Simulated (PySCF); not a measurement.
Gas-phase reaction: Ga(OH)3 + H2 → GaOH + 2 H2O

Computed with PySCF (xtb for GFN2) and rigid-rotor harmonic-oscillator thermochemistry at 1 bar. † marks an energy on the PBE0/def2-TZVP geometry and frequencies; other levels use their own. MP2 and CCSD(T) freeze the core. 6-31G* has spherical d functions here. All species are closed-shell singlets. B3LYP is the form with VWN-RPA correlation. Ga: all electrons, no relativistic terms. Ga(OH)3, GaOH: computed as isolated molecules; such fragments, hydroxides, amides, oligomers or adducts are transient or little studied in the gas. MP2 isn't extrapolated to the basis-set limit; its ΔH°(298 K) is 159.7 kJ in def2-SVP and 143.2 kJ in def2-TZVPP. CCSD(T) isn't extrapolated to the basis-set limit; its ΔH°(298 K) is 133.8 kJ in def2-SVP and 125.4 kJ in def2-TZVPP. The harmonic model lacks anharmonicity and excited electronic states, which grow with temperature; levels with a mode under 35 cm⁻¹ are left out. Warning, point group unlike the PBE0 one: GaOH (GFN2-xTB).

```csv
level,"ΔE electronic, kJ","ΔH°(298 K), kJ","ΔS°(298 K), J/K","ΔG°(600 K), kJ"
B3LYP/6-31G*,106,117,177,14
CCSD(T)/def2-SVP†,122,134,178,29
GFN2-xTB,35,55,154,-34
HF/def2-TZVP†,94,107,178,2
M06-2X/def2-TZVP†,131,143,178,39
MP2/def2-TZVPP†,131,143,178,39
PBE0/def2-QZVP†,83,95,178,-9
PBE0/def2-SVP†,112,124,178,20
PBE0/def2-TZVP,96,108,178,3
ωB97M-V/def2-TZVP†,98,110,178,6
```
ΔH° is lowest at GFN2-xTB and highest at MP2/def2-TZVPP†. No reference value is set beside these.
